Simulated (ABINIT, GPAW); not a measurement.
An ABINIT input for a self-consistent single point of TlF (P1, 4 atoms in the cell) (DFT, PBEsol, plane waves, PAW (JTH v2.0 PBE PAW, files made for PBE)):

```
# TlF, JTH v2.0 PBE PAW
pp_dirpath "./"
pseudos "Tl.GGA_PBE-JTH.xml, F.GGA_PBE-JTH.xml"
acell 3*1.0
rprim
        11.9358125593    0.0000000000    0.0000000000
         0.0000000000    5.1175767667    5.1730685744
         0.0000000000   -5.1175767667    5.1730685744
natom 4
ntypat 2
znucl 81 9
typat 1 1 2 2
xred
         0.2437140000    0.4773620000    0.9722090000
         0.7516170000    0.9548370000    0.4673320000
         0.6484690000    0.4448120000    0.9540100000
         0.3562000000    0.9589890000    0.4424500000
ecut 48 Ry
pawecutdg 96 Ry
pawxcdev 0
ixc -116133
occopt 3
tsmear 0.02 eV
nband 27
kptopt 1
ngkpt 3 5 5
nshiftk 1
shiftk 0 0 0
nstep 100
toldfe 1.0e-09
prtwf 0
prtden 0
prtvol 1
```

Question: Write the same calculation as an input for GPAW.

Answer: One input that does it (others would too):

```python
from ase import Atoms
from ase.units import GPa
from gpaw import GPAW

atoms = Atoms(['Tl', 'Tl', 'F', 'F'],
              cell=[[6.316160, 0.000000, 0.000000],
                    [0.000000, 2.708105, 2.737470],
                    [0.000000, -2.708105, 2.737470]],
              positions=[[1.539337, -1.340098, 3.968157],
                         [4.747333, 1.320215, 3.893145],
                         [4.095834, -1.378962, 3.829233],
                         [2.249816, 1.398842, 3.836397]],
              pbc=True)

calc = GPAW(mode={'name': 'pw', 'ecut': 950},
            xc='PBEsol',
            kpts=(3, 5, 5),
            occupations={'name': 'fermi-dirac', 'width': 0.02},
            nbands=-4,
            convergence={'bands': -2},
            symmetry={'symmorphic': False, 'tolerance': 0.0005},
            maxiter=100)

atoms.calc = calc

energy = atoms.get_potential_energy()
print('Energy (eV):', round(energy, 6))
forces = atoms.get_forces()
print('Forces (eV/Ang):')
print(forces.round(5))
stress = atoms.get_stress()
print('Stress (GPa, Voigt):', (stress / GPa).round(4))
```

Basis settings and potentials, where a program has them, do not carry over. This input uses DFT PBEsol, plane waves, GPAW PAW datasets PBEsol (made by gpaw-setup).

The starting cell comes from a database of computed structures (which also holds hypothetical and non-ambient phases and stackings), without a prior relaxation at this level. Its atoms were displaced at random from the sites of space group no. 39.
